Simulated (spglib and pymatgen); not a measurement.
## Ba2InBrO3 in P4/nmm

Space group P4/nmm, origin choice 1 (No. 129); a = b = 4.3142 Å, c = 15.7332 Å, α = β = γ = 90.00°

```tsv
atom	site	symmetry	x	y	z
Ba	2c	4mm	0.5000	0.0000	0.3402
Ba	2c	4mm	0.5000	0.0000	0.0921
In	2c	4mm	0.0000	0.5000	0.2065
Br	2c	4mm	0.0000	0.5000	0.4243
O	4f	2mm.	0.0000	0.0000	0.2300
O	2c	4mm	0.0000	0.5000	0.0723
```

Q: Do the factor-group analysis of the Γ-point phonons.

A: Point group 4/mmm, 14 atoms in the primitive cell, 42 modes. Γ = 6A1g + B1g + 7Eg + 6A2u + B2u + 7Eu. Acoustic: A2u + Eu. IR active: 5A2u + 6Eu. Raman active: 6A1g + B1g + 7Eg. Silent: B2u. (Labels as in phonopy's character tables, standard setting.)

Q: Which tensor components does the point group allow?

A: 
| Item | Value |
|---|---|
| Point group | 4/mmm |
| Centre of inversion | yes |
| Chiral (Sohncke) group | no |
| Spontaneous polarisation | forbidden |
| Dielectric tensor | 2 independent; non-zero ε11, ε22, ε33 |
| Piezoelectric tensor | all zero |
| Elastic tensor | 6 independent; non-zero C11, C12, C13, C22, C23, C33, C44, C55, C66 |

(Cartesian frame: a along x, b in the xy plane; Voigt indices.)

Structure: Materials Project mp-555212, relaxed with DFT. Analysis: spglib and pymatgen, 0.01 Å.
